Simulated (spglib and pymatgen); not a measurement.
The cell below is in an arbitrary setting: basis, origin, orientation and order of atoms are not standard.

```cif
data_C8Dy4Mo4
_chemical_formula_sum 'C8 Dy4 Mo4'
_space_group_name_H-M_alt 'P 1'
_space_group_IT_number 1
_cell_length_a 12.67305
_cell_length_b 6.64047
_cell_length_c 12.20875
_cell_angle_alpha 66.334
_cell_angle_beta 122.868
_cell_angle_gamma 58.400
loop_
_space_group_symop_operation_xyz
  'x, y, z'
loop_
_atom_site_label
_atom_site_type_symbol
_atom_site_fract_x
_atom_site_fract_y
_atom_site_fract_z
_atom_site_occupancy
C1 C 0.10655 0.06008 0.25861 1
C2 C 0.92517 0.74146 0.57723 1
C3 C 0.61245 0.55418 0.75861 1
C4 C 0.43107 0.23556 0.07723 1
C5 C 0.27968 0.88695 0.69436 1
C6 C 0.25794 0.40869 0.64148 1
C7 C 0.22680 0.43983 0.14148 1
C8 C 0.31082 0.85581 0.19436 1
Dy1 Dy 0.79604 0.37059 0.33272 1
Dy2 Dy 0.46644 0.20019 0.50312 1
Dy3 Dy 0.74158 0.92505 0.00312 1
Dy4 Dy 0.07118 0.09545 0.83272 1
Mo1 Mo 0.03111 0.63552 0.82094 1
Mo2 Mo 0.72507 0.44156 0.01490 1
Mo3 Mo 0.81255 0.85408 0.32094 1
Mo4 Mo 0.50651 0.66012 0.51490 1
```

Q: What is the symmetry of this crystal? Give space group, standard cell and sites.

A: Orthorhombic, point group mmm, Pearson symbol oP16; the primitive cell holds 16 atoms. Sites, in one of the equivalent choices of origin:

Space group Pnma (No. 62); a = 5.705 Å, b = 3.399 Å, c = 10.794 Å, α = β = γ = 90.00°

```tsv
atom	site	symmetry	x	y	z
Dy	4c	.m.	0.0852	0.2500	0.1376
Mo	4c	.m.	0.0970	0.7500	0.3907
C	4c	.m.	0.1593	0.2500	0.7530
C	4c	.m.	0.2236	0.2500	0.4844
```

The structure is the DFT-relaxed one (GGA, GGA+U or r2SCAN) of Materials Project entry mp-1189253. By spglib and pymatgen, symprec 0.01 Å.
